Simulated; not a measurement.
# GaN (honeycomb monolayer): the gap under strain at three levels, part 2 of 4

Aim: how the gap of GaN (honeycomb monolayer) follows strain, by a semilocal functional, a hybrid and G0W0.

A semilocal functional, HSE06 and G0W0, plane waves, PAW. Known limits of the many-body steps: not at the basis limit; coarse mesh for a sheet; no spin-orbit coupling; bindings not settled in the k mesh.

So far. Step 5 (Unstrained: PBE+SOC): The gap is that of PBE. Step 6 (Unstrained: HSE06): The gap stands +1.25 eV against PBE.

### Step 7. Biaxial in xy -1.5 %: PBE

This step: DFT, PBE, plane waves, PAW; PAW set soft_1.

The cell differs from the one that the last finished run ended in (a 3.212 → 3.164 Å, b 3.212 → 3.164 Å).

input.yaml

```yaml
crystal:
  lattice:
    - [3.1639779578, 0.0, 0.0]
    - [-1.5819889789, 2.7400852885, 0.0]
    - [0.0, 0.0, 23.2]
  atoms:
    - { symbol: Ga, position: [0.3333333333, 0.6666666667, 0.5] }
    - { symbol: "N", position: [0.6666666667, 0.3333333333, 0.5] }
  periodic: [true, true, false]
kpoints:
  mp_grid: { grid: [9, 9, 1] }
  band_path:
    path: [[0.0, 0.0, 0.0], [0.5, 0.0, 0.0], [0.3333333333, 0.3333333333, 0.0]]
    npoints: 1
hamiltonian:
  xc: pbe
  pseudopotentials: { kind: paw, paw: { folder: soft_1 } }
scf:
  occupations: { method: fermi_dirac, width: 0.02 }
  n_extra_bands: 4
output:
  eigenvalues: true
```

Launch:

```console
$ dft run input.yaml --threads 4 --pin off --max-ram 17510MiB --backend cpu --events-out ev --progress --plain --runs-dir out
```

Numbers of over 12 decimals in the logs are rounded to 6 here.

The program printed:

```text
[...]
Crystal: 2 atoms, lattice volume = 201.134 Å³
Basis set: ecut = 420 eV, 3845 PW (Γ)
Bands: 13, of which v1, the nominal top of the filled ones, is band 9 counted from 1 (8 counted from 0)
Symmetry: 12 space group operations
[...]
k-points: 12 of 81 (time reversal used)
[...]
k-point 0: bands = [... 5 lower, -17.6525, -7.9846, -5.4585, -5.4585, -2.8618, -0.5037 (-0.5078°), -0.0708, 0.6425]
  k-point 1: bands = [... 5 lower, -17.5896, -7.7813, -6.4620, -5.7196, -2.1918, -0.3258 (-0.3286°), 0.2467, 0.8461]
  k-point 2: bands = [... 5 lower, -17.3810, -8.2693, -7.2106, -6.3233, -1.1715, 0.0740 (0.0735°), 1.0447, 1.4151]
  k-point 11: bands = [... 5 lower, -16.0700, -10.8641, -9.6535, -5.2758, -0.0686, 2.4577, 3.7058, 4.2909]
  ° read free of the cell's end (the report's vacuum.weakly_bound_levels)
[key lines of the parts left out:]
SCF converged after 9 iterations
Free energy (F): -4167.185947 eV
Fermi energy:    -4.061826 eV
```

It took 1.6 s on 4 threads of Arm Neoverse V1, shared host; peak memory 0.4 GiB; 5.5 s of CPU time.

Numbers from this step:

```
gap                             : 2.414 eV
valence top at                  : K
conduction bottom at            : k = Γ
least direct gap                : 2.597 eV
ionisation potential (top face) : 5.276 eV
electron affinity (top face)    : 2.862 eV
```

The gap is indirect, with the least direct gap 0.18 eV higher.

### Step 8. Biaxial in xy -1.5 %: G0W0

This step: G0W0 on PBE, plane waves, PAW; PAW set soft_1.

input.yaml, the sections that differ from step 7:

```yaml
kpoints:
  mp_grid: { grid: [6, 6, 1] }
scf:
  occupations: { method: fixed }
gw:
  n_empty_bands: 218
  ecut_chi: 60.0
  qp_bands: [v2, c2]
  qp_kpoints: band_edges
  screening: { model: contour_deformation }
# crystal, hamiltonian: as in step 7
# output: removed
```

The program printed:

```text
[...]
Crystal: 2 atoms, lattice volume = 201.134 Å³
Basis set: ecut = 420 eV, 3845 PW (Γ)
Bands: 13, of which v1, the nominal top of the filled ones, is band 9 counted from 1 (8 counted from 0)
Symmetry: 12 space group operations
[...]
k-points: 7 of 36 (time reversal used)
[...]
5    11      1.2231    -8.0616    -3.5315   -12.8848  0.7780     2.5781     2.5148  root
     6     8     -9.6476   -20.3661     3.9164   -15.4105  0.7047   -10.7374   -10.6867  root
     6     9     -5.2701   -21.2799     3.1144   -17.2770  0.7428    -6.1811    -6.1586  root
     6    10     -0.0661    -5.3019    -3.4242    -9.7420  0.7961     0.9796     0.9498  root
     6    11      2.4626    -9.2850    -4.2593   -15.0443  0.7332     4.0711     3.9626  root ?
[key lines of the parts left out:]
SCF converged after 8 iterations
Free energy (F): -4167.182420 eV
Fermi energy:    -5.270109 eV
```

Wall time 35 s (4 threads); peak memory 1.4 GiB; 2.2 min of CPU time.

Numbers from this step:

| Item | Value |
| --- | --- |
| bands summed | 227 |
| plane waves in the screening matrix | 167 |
| G0W0 gap on the mesh | 4.346 eV |
| k of the valence top | 0.3333, 0.3333, 0 |
| k of the conduction bottom | 0, 0, 0 |
| starting gap on the mesh | 2.412 eV |
| least direct G0W0 gap on the computed points | 4.515 eV |

The gap on the mesh goes from 2.41 eV to 4.35 eV, a correction of +1.93 eV. Between the two edge states, bare exchange in place of the xc potential would open the gap by 7.80 eV, and correlation takes back 5.87 eV.

### Step 9. Biaxial in xy -1.5 %: excitons

This step: Bethe-Salpeter equation with static RPA screening on PBE, plane waves, PAW; PAW set soft_1.

input.yaml, the sections that differ from step 8:

```yaml
kpoints:
  mp_grid: { grid: [9, 9, 1] }
gw:
  n_empty_bands: 94
  ecut_chi: 90
  qp_bands: [v1, c1]
  qp_kpoints: []
  bse:
    transition_bands: [v2, c2]
    qp_source: scissors
    spin: singlet
    broadening: 0.05
    e_max: 7
    de: 0.05
    n_excitons: 12
    scissors: 1.922
# crystal, hamiltonian, scf: as in step 8
```

The program printed:

```text
[...]
Crystal: 2 atoms, lattice volume = 201.134 Å³
Basis set: ecut = 420 eV, 3845 PW (Γ)
Bands: 13, of which v1, the nominal top of the filled ones, is band 9 counted from 1 (8 counted from 0)
Symmetry: 12 space group operations
[...]
k-points: 12 of 81 (time reversal used)
[...]
k-point 11: bands = [... 5 lower, -16.0702, -10.8640, -9.6535, -5.2757, -0.0686, 2.4578, 3.7059, 4.2910]
  ° read free of the cell's end (the report's vacuum.weakly_bound_levels)
--- G₀W₀: static screening alone, 81 q-points, 94 empty bands' worth ---
[...]
no quasiparticle row is asked (gw.qp_kpoints: []): no self-energy is formed
[...]
direct gap over the transition bands E_g = 4.5188 eV
[...]
solver: dense (324 poles)
[...]
[key lines of the parts left out:]
SCF converged after 9 iterations
Free energy (F): -4167.185947 eV
Fermi energy:    -5.275724 eV
```

It took 25 s on 4 threads; peak memory 0.7 GiB.

This step gave:

| Property | Result |
| --- | --- |
| lowest singlet exciton | 3.143 eV |
| binding of the lowest state below the direct gap | 1.376 eV |
| first strong exciton (over a fiftieth of the strongest listed) | 3.143 eV |
| direct gap of the transition levels | 4.519 eV |
| transitions in the window | 324 |

The lowest singlet stands at 3.143 eV, 1.376 eV under the least direct gap on its mesh.

### Step 10. Biaxial in xy -1.5 %: PBE+SOC

This step: DFT, PBE with spin-orbit coupling, plane waves, PAW; PAW set soft_1.

input.yaml

```yaml
crystal:
  lattice:
    - [3.1639779578, 0.0, 0.0]
    - [-1.5819889789, 2.7400852885, 0.0]
    - [0.0, 0.0, 23.2]
  atoms:
    - { symbol: Ga, position: [0.3333333333, 0.6666666667, 0.5] }
    - { symbol: "N", position: [0.6666666667, 0.3333333333, 0.5] }
  periodic: [true, true, false]
kpoints:
  mp_grid: { grid: [9, 9, 1] }
  band_path:
    path: [[0.0, 0.0, 0.0], [0.5, 0.0, 0.0], [0.3333333333, 0.3333333333, 0.0]]
    npoints: 1
hamiltonian:
  xc: pbe
  pseudopotentials: { kind: paw_fr, paw: { folder: soft_1 } }
scf:
  occupations: { method: fermi_dirac, width: 0.02 }
  n_extra_bands: 8
magnetization:
  noncollinear: true
  spin_orbit: true
output:
  eigenvalues: true
  write_density: true
  write_potential: true
  elf: true
  volumetric_format: npy
```

The program printed:

```text
[...]
Crystal: 2 atoms, lattice volume = 201.134 Å³
Basis set: ecut = 420 eV, 3845 PW (Γ)
Bands: 26, of which v1, the nominal top of the filled ones, is band 18 counted from 1 (17 counted from 0)
Symmetry: 12 space group operations + 12 with time reversal
[...]
k-points: 12 of 81 (time reversal used)
Projection manifold: j_resolved (fully-relativistic pseudo-atomic orbitals)
[...]
k-point 1: bands = [... 14 lower, -6.4622, -6.4622, -5.7197, -5.7197, -2.1917, -2.1917, -0.3257 (-0.3286°), -0.3257 (-0.3286°), ... 4 higher]
  k-point 2: bands = [... 14 lower, -7.2113, -7.2113, -6.3235, -6.3235, -1.1715, -1.1715, 0.0739 (0.0734°), 0.0739 (0.0734°), ... 4 higher]
  k-point 11: bands = [... 14 lower, -9.6875, -9.6216, -5.2796, -5.2718, -0.0711, -0.0700, 2.4538, 2.4619, ... 4 higher]
  ° read free of the cell's end (the report's vacuum.weakly_bound_levels)
[key lines of the parts left out:]
SCF converged after 8 iterations
Magnetization: |M| = 0.0000 μB,  M = (+0.0000, +0.0000, +0.0000) μB
Free energy (F): -4167.266583 eV
Fermi energy:    -4.061469 eV
```

Wall time 8.3 s (4 threads); peak memory 0.82 GiB; 30 s of CPU time.

This step gave:

- gap: 2.410 eV
- valence top at: K
- conduction bottom at: Γ
- least direct gap: 2.592 eV
- ionisation potential (top face): 5.272 eV
- electron affinity (top face): 2.861 eV

The gap is that of PBE.

### Step 11. Biaxial in xy -1.5 %: HSE06

This step: DFT, HSE06, plane waves, PAW; PAW set soft_1.

input.yaml

```yaml
crystal:
  lattice:
    - [3.1639779578, 0.0, 0.0]
    - [-1.5819889789, 2.7400852885, 0.0]
    - [0.0, 0.0, 23.2]
  atoms:
    - { symbol: Ga, position: [0.3333333333, 0.6666666667, 0.5] }
    - { symbol: "N", position: [0.6666666667, 0.3333333333, 0.5] }
  periodic: [true, true, false]
kpoints:
  mp_grid: { grid: [6, 6, 1] }
  band_path:
    path: [[0.0, 0.0, 0.0], [0.5, 0.0, 0.0], [0.3333333333, 0.3333333333, 0.0]]
    npoints: 1
hamiltonian:
  xc: hse06
  pseudopotentials: { kind: paw, paw: { folder: soft_1 } }
scf:
  occupations: { method: fixed }
  n_extra_bands: 4
output:
  eigenvalues: true
```

The program printed:

```text
[...]
Crystal: 2 atoms, lattice volume = 201.134 Å³
Basis set: ecut = 420 eV, 3845 PW (Γ)
Bands: 13, of which v1, the nominal top of the filled ones, is band 9 counted from 1 (8 counted from 0)
Symmetry: 12 space group operations
[...]
k-points: 7 of 36 (time reversal used)
[...]
--- Band table (eV; the first three rows and the last of 7) ---
  k-point 0: bands = [... 5 lower, -20.1588, -8.8639, -6.1419, -6.1419, -2.3388, -0.3219, 0.0981, 0.7394]
  k-point 1: bands = [... 5 lower, -19.9598, -8.3805, -8.0934, -6.7144, -1.2232, 0.1136, 0.7749, 1.2066]
  k-point 2: bands = [... 5 lower, -19.3059, -11.0259, -7.7087, -7.1816, 0.3366, 0.6330, 2.2602, 2.4562]
  k-point 6: bands = [... 5 lower, -18.3284, -11.8266, -10.6105, -5.9868, 0.5662, 3.4071, 4.0906, 4.9070]
  the weakly bound empty levels are not read free of the cell's end (exact_exchange)
[key lines of the parts left out:]
Free energy (F): -4167.597914 eV
Fermi energy:    -5.986837 eV
```

Run time: 27 s. Hardware: 4 threads; peak memory 1.9 GiB; 99 s of CPU time.

This step gave:

| Item | Value |
| --- | --- |
| gap | 3.648 eV |
| valence top at | K |
| conduction bottom at | Γ |
| least direct gap | 3.803 eV |
| ionisation potential (top face) | 5.987 eV |
| electron affinity (top face) | 2.339 eV |

The gap stands +1.23 eV against PBE.

### Step 12. Biaxial in xy -0.5 %: PBE

This step: DFT, PBE, plane waves, PAW; PAW set soft_1.

The cell differs from the one that the last finished run ended in (a 3.164 → 3.196 Å, b 3.164 → 3.196 Å).

input.yaml

```yaml
crystal:
  lattice:
    - [3.1960995615, 0.0, 0.0]
    - [-1.5980497807, 2.7679034133, 0.0]
    - [0.0, 0.0, 23.2]
  atoms:
    - { symbol: Ga, position: [0.3333333333, 0.6666666667, 0.5] }
    - { symbol: "N", position: [0.6666666667, 0.3333333333, 0.5] }
  periodic: [true, true, false]
kpoints:
  mp_grid: { grid: [9, 9, 1] }
  band_path:
    path: [[0.0, 0.0, 0.0], [0.5, 0.0, 0.0], [0.3333333333, 0.3333333333, 0.0]]
    npoints: 1
hamiltonian:
  xc: pbe
  pseudopotentials: { kind: paw, paw: { folder: soft_1 } }
scf:
  occupations: { method: fermi_dirac, width: 0.02 }
  n_extra_bands: 4
output:
  eigenvalues: true
```

The program printed:

```text
[...]
Crystal: 2 atoms, lattice volume = 205.239 Å³
Basis set: ecut = 420 eV, 4037 PW (Γ)
Bands: 13, of which v1, the nominal top of the filled ones, is band 9 counted from 1 (8 counted from 0)
Symmetry: 12 space group operations
[...]
k-points: 12 of 81 (time reversal used)
[...]
k-point 0: bands = [... 5 lower, -17.7228, -7.9020, -5.5499, -5.5499, -3.0444, -0.5169 (-0.5207°), -0.1181, 0.6319]
  k-point 1: bands = [... 5 lower, -17.6570, -7.7055, -6.5547, -5.7994, -2.3429, -0.3479 (-0.3505°), 0.1906, 0.8284]
  k-point 2: bands = [... 5 lower, -17.4413, -8.3299, -7.1540, -6.3771, -1.3049, 0.0203 (0.0199°), 0.9706, 1.3784]
  k-point 11: bands = [... 5 lower, -16.1741, -10.8498, -9.5737, -5.2884, -0.1740, 2.2100, 3.6210, 4.1270]
  ° read free of the cell's end (the report's vacuum.weakly_bound_levels)
[key lines of the parts left out:]
SCF converged after 9 iterations
Free energy (F): -4167.208986 eV
Fermi energy:    -4.159499 eV
```

Elapsed: 1.6 s, on 4 threads; peak memory 0.41 GiB; 5.5 s of CPU time.

This step gave:

```yaml
gap: 2.244 eV
valence_top_at: K
conduction_bottom_at: Γ
least_direct_gap: 2.505 eV
ionisation_potential_top_face: 5.288 eV
electron_affinity_top_face: 3.044 eV
```

The gap is indirect, with the least direct gap 0.26 eV higher.

### Step 13. Biaxial in xy -0.5 %: G0W0

This step: G0W0 on PBE, plane waves, PAW; PAW set soft_1.

input.yaml, the sections that differ from step 12:

```yaml
kpoints:
  mp_grid: { grid: [6, 6, 1] }
scf:
  occupations: { method: fixed }
gw:
  n_empty_bands: 218
  ecut_chi: 60.0
  qp_bands: [v2, c2]
  qp_kpoints: band_edges
  screening: { model: contour_deformation }
# crystal, hamiltonian: as in step 12
# output: removed
```

The program printed:

```text
[...]
Crystal: 2 atoms, lattice volume = 205.239 Å³
Basis set: ecut = 420 eV, 4037 PW (Γ)
Bands: 13, of which v1, the nominal top of the filled ones, is band 9 counted from 1 (8 counted from 0)
Symmetry: 12 space group operations
[...]
k-points: 7 of 36 (time reversal used)
[...]
5    11      1.0150    -8.3596    -3.6145   -13.2738  0.7697     2.3831     2.3146  root
     6     8     -9.5683   -20.1818     3.8732   -15.3082  0.7003   -10.6162   -10.5687  root
     6     9     -5.2834   -21.1436     3.1464   -17.1515  0.7367    -6.1511    -6.1291  root
     6    10     -0.1723    -5.2562    -3.4439    -9.6833  0.7904     0.8409     0.8109  root
     6    11      2.2143    -9.4266    -4.3122   -15.2230  0.7383     3.8408     3.6985  root ?
[key lines of the parts left out:]
SCF converged after 9 iterations
Free energy (F): -4167.205214 eV
Fermi energy:    -5.283430 eV
```

Run time: 35 s. Hardware: 4 threads; peak memory 1.4 GiB.

This step gave:

| Property | Result |
| --- | --- |
| bands summed | 227 |
| plane waves in the screening matrix | 197 |
| G0W0 gap on the mesh | 4.144 eV |
| k of the valence top | 0.3333, 0.3333, 0 |
| k of the conduction bottom | 0, 0, 0 |
| starting gap on the mesh | 2.242 eV |
| least direct G0W0 gap on the computed points | 4.383 eV |

The gap on the mesh goes from 2.24 eV to 4.14 eV, a correction of +1.90 eV. Between the two edge states, bare exchange in place of the xc potential would open the gap by 7.84 eV, and correlation takes back 5.94 eV.

### Step 14. Biaxial in xy -0.5 %: excitons

This step: Bethe-Salpeter equation with static RPA screening on PBE, plane waves, PAW; PAW set soft_1.

input.yaml, the sections that differ from step 13:

```yaml
kpoints:
  mp_grid: { grid: [9, 9, 1] }
gw:
  n_empty_bands: 96
  ecut_chi: 90
  qp_bands: [v1, c1]
  qp_kpoints: []
  bse:
    transition_bands: [v2, c2]
    qp_source: scissors
    spin: singlet
    broadening: 0.05
    e_max: 7
    de: 0.05
    n_excitons: 12
    scissors: 1.881
# crystal, hamiltonian, scf: as in step 13
```

The program printed:

```text
[...]
Crystal: 2 atoms, lattice volume = 205.239 Å³
Basis set: ecut = 420 eV, 4037 PW (Γ)
Bands: 13, of which v1, the nominal top of the filled ones, is band 9 counted from 1 (8 counted from 0)
Symmetry: 12 space group operations
[...]
k-points: 12 of 81 (time reversal used)
[...]
k-point 11: bands = [... 5 lower, -16.1742, -10.8497, -9.5735, -5.2883, -0.1740, 2.2100, 3.6210, 4.1270]
  ° read free of the cell's end (the report's vacuum.weakly_bound_levels)
--- G₀W₀: static screening alone, 81 q-points, 96 empty bands' worth ---
[...]
no quasiparticle row is asked (gw.qp_kpoints: []): no self-energy is formed
[...]
direct gap over the transition bands E_g = 4.3864 eV
[...]
solver: dense (324 poles)
[...]
[key lines of the parts left out:]
SCF converged after 9 iterations
Free energy (F): -4167.208986 eV
Fermi energy:    -5.288320 eV
```

Wall time 26 s (4 threads); peak memory 0.71 GiB.

This step gave:

```yaml
lowest_singlet_exciton: 3.041 eV
binding_of_the_lowest_state_below_the_direct_gap: 1.345 eV
first_strong_exciton_over_a_fiftieth_of_the_strongest_listed: 3.041 eV
direct_gap_of_the_transition_levels: 4.386 eV
transitions_in_the_window: 324
```

The lowest singlet stands at 3.041 eV, 1.345 eV under the least direct gap on its mesh.

### Step 15. Biaxial in xy -0.5 %: PBE+SOC

This step: DFT, PBE with spin-orbit coupling, plane waves, PAW; PAW set soft_1.

input.yaml

```yaml
crystal:
  lattice:
    - [3.1960995615, 0.0, 0.0]
    - [-1.5980497807, 2.7679034133, 0.0]
    - [0.0, 0.0, 23.2]
  atoms:
    - { symbol: Ga, position: [0.3333333333, 0.6666666667, 0.5] }
    - { symbol: "N", position: [0.6666666667, 0.3333333333, 0.5] }
  periodic: [true, true, false]
kpoints:
  mp_grid: { grid: [9, 9, 1] }
  band_path:
    path: [[0.0, 0.0, 0.0], [0.5, 0.0, 0.0], [0.3333333333, 0.3333333333, 0.0]]
    npoints: 1
hamiltonian:
  xc: pbe
  pseudopotentials: { kind: paw_fr, paw: { folder: soft_1 } }
scf:
  occupations: { method: fermi_dirac, width: 0.02 }
  n_extra_bands: 8
magnetization:
  noncollinear: true
  spin_orbit: true
output:
  eigenvalues: true
```

The program printed:

```text
[...]
Crystal: 2 atoms, lattice volume = 205.239 Å³
Basis set: ecut = 420 eV, 4037 PW (Γ)
Bands: 26, of which v1, the nominal top of the filled ones, is band 18 counted from 1 (17 counted from 0)
Symmetry: 12 space group operations + 12 with time reversal
[...]
k-points: 12 of 81 (time reversal used)
Projection manifold: j_resolved (fully-relativistic pseudo-atomic orbitals)
[...]
k-point 1: bands = [... 14 lower, -6.5548, -6.5548, -5.7995, -5.7995, -2.3428, -2.3428, -0.3479 (-0.3505°), -0.3479 (-0.3505°), ... 4 higher]
  k-point 2: bands = [... 14 lower, -7.1547, -7.1547, -6.3772, -6.3772, -1.3049, -1.3049, 0.0201 (0.0197°), 0.0201 (0.0197°), ... 4 higher]
  k-point 11: bands = [... 14 lower, -9.6064, -9.5428, -5.2920, -5.2848, -0.1766, -0.1754, 2.2059, 2.2143, ... 4 higher]
  ° read free of the cell's end (the report's vacuum.weakly_bound_levels)
[key lines of the parts left out:]
SCF converged after 8 iterations
Magnetization: |M| = 0.0000 μB,  M = (+0.0000, +0.0000, +0.0000) μB
Free energy (F): -4167.289514 eV
Fermi energy:    -4.159165 eV
```

Wall time 7.9 s (4 threads); peak memory 0.8 GiB; 28 s of CPU time.

Numbers from this step:

```
gap                             : 2.241 eV
valence top at                  : K
conduction bottom at            : Γ
least direct gap                : 2.500 eV
ionisation potential (top face) : 5.285 eV
electron affinity (top face)    : 3.044 eV
```

The gap is that of PBE.

### Step 16. Biaxial in xy -0.5 %: HSE06

This step: DFT, HSE06, plane waves, PAW; PAW set soft_1.

input.yaml, the sections that differ from step 15:

```yaml
kpoints:
  mp_grid: { grid: [6, 6, 1] }
  band_path:
    path: [[0.0, 0.0, 0.0], [0.5, 0.0, 0.0], [0.3333333333, 0.3333333333, 0.0]]
    npoints: 1
hamiltonian:
  xc: hse06
  pseudopotentials: { kind: paw, paw: { folder: soft_1 } }
scf:
  occupations: { method: fixed }
  n_extra_bands: 4
# crystal, output: as in step 15
# magnetization: removed
```

The program printed:

```text
[...]
Crystal: 2 atoms, lattice volume = 205.239 Å³
Basis set: ecut = 420 eV, 4037 PW (Γ)
Bands: 13, of which v1, the nominal top of the filled ones, is band 9 counted from 1 (8 counted from 0)
Symmetry: 12 space group operations
[...]
k-points: 7 of 36 (time reversal used)
[...]
--- Band table (eV; the first three rows and the last of 7) ---
  k-point 0: bands = [... 5 lower, -20.2145, -8.7723, -6.2163, -6.2163, -2.5056, -0.3305, 0.0528, 0.7319]
  k-point 1: bands = [... 5 lower, -20.0069, -8.3048, -8.1541, -6.7648, -1.3392, 0.0872, 0.7206, 1.1838]
  k-point 2: bands = [... 5 lower, -19.3481, -11.0136, -7.7183, -7.1466, 0.1865, 0.5460, 2.1534, 2.4016]
  k-point 6: bands = [... 5 lower, -18.4171, -11.7963, -10.5106, -5.9964, 0.4563, 3.1696, 3.9995, 4.7497]
  the weakly bound empty levels are not read free of the cell's end (exact_exchange)
[key lines of the parts left out:]
Free energy (F): -4167.599674 eV
Fermi energy:    -5.996416 eV
```

The job ended after 27 s (4 threads; peak memory 2 GiB; 1.7 min of CPU time).

This step gave:

```yaml
gap: 3.491 eV
valence_top_at: K
conduction_bottom_at: Γ
least_direct_gap: 3.711 eV
ionisation_potential_top_face: 5.996 eV
electron_affinity_top_face: 2.506 eV
```

The gap stands +1.25 eV against PBE.

(Part 2 of 4 ends here.)

[Paths, hosts, dates, memory and timing lines, banners, echoed tables and standing remarks are left out of the program output.]

[Logs are printed without paths, hosts, clocks, repeated set-up lines and the standing remarks that a program may print on its own settings, such as how far it seeks lower states.]

[Runs of the session that timed out or met a known fault of the program may be left out.]

[Cells called generated may have been cut or substituted from an entry of the Crystallography Open Database or the Materials Project.]

[Hosts, paths, dates, database ids (printed as entryN), source tags and the programs' standing remarks are cut or masked in the printed files.]
